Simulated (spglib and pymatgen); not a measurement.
Total pair distribution g(r) of the ideal crystal, all pairs weighted alike, broadened by a Gaussian of σ = 0.08 Å:

```
r (Å) | g(r)
      1.6 |  0.00
      1.7 |  0.01
      1.8 | ## 0.27
      1.9 | ########### 1.39
      2.0 | ############# 1.77
      2.1 | ############ 1.60
      2.2 | ######## 1.10
      2.3 | # 0.19
      2.4 |  0.01
      2.5 |  0.01
      2.6 | # 0.19
      2.7 | ########## 1.33
      2.8 | ####################### 3.03
      2.9 | ############################## 3.95
      3.0 | ##################### 2.81
      3.1 | ######### 1.12
      3.2 | # 0.15
      3.3 |  0.01
      3.4 | ## 0.23
      3.5 | ######### 1.12
      3.6 | ######### 1.17
      3.7 | ## 0.26
      3.8 | # 0.09
      3.9 | ## 0.27
      4.0 | ###### 0.79
      4.1 | ############ 1.59
      4.2 | ####### 0.87
      4.3 | ## 0.27
      4.4 | ## 0.32
      4.5 | ########### 1.40
      4.6 | ################ 2.17
      4.7 | ######## 1.06
      4.8 | ### 0.36
      4.9 | ########### 1.50
      5.0 | ######################### 3.30
      5.1 | #################### 2.60
      5.2 | ##### 0.70
      5.3 |  0.05
      5.4 |  0.00
      5.5 |  0.00
      5.6 | # 0.07
      5.7 | ###### 0.83
      5.8 | ############### 1.95
      5.9 | ######## 1.00
      6.0 | #### 0.47
```

Problem. To which candidate does the pair distribution belong?
A) Ba2CdMoO6, Fm-3m (No. 225), a = b = c = 8.4748 Å, α = β = γ = 90.00°
B) Ba2MgMoO6, Fm-3m (No. 225), a = b = c = 8.2123 Å, α = β = γ = 90.00°
C) Ba2CaMoO6, Fm-3m (No. 225), a = b = c = 8.5006 Å, α = β = γ = 90.00°
D) BaMo(PO4)2, C2/m (No. 12), a = 8.3896 Å, b = 5.3601 Å, c = 7.9854 Å, α = γ = 90.00°, β = 94.42°

Solution. B, Ba2MgMoO6, Fm-3m (No. 225), a = b = c = 8.2123 Å, α = β = γ = 90.00°

Other candidates: BaMo(PO4)2, DFT-relaxed, Materials Project mp-555549; Ba2CaMoO6, DFT-relaxed, Materials Project mp-19403; Ba2CdMoO6, DFT-relaxed, Materials Project mp-1207118.

Coordinates from mp-1205825 of the Materials Project (computed, not measured). Analysis: spglib and pymatgen, 0.01 Å.
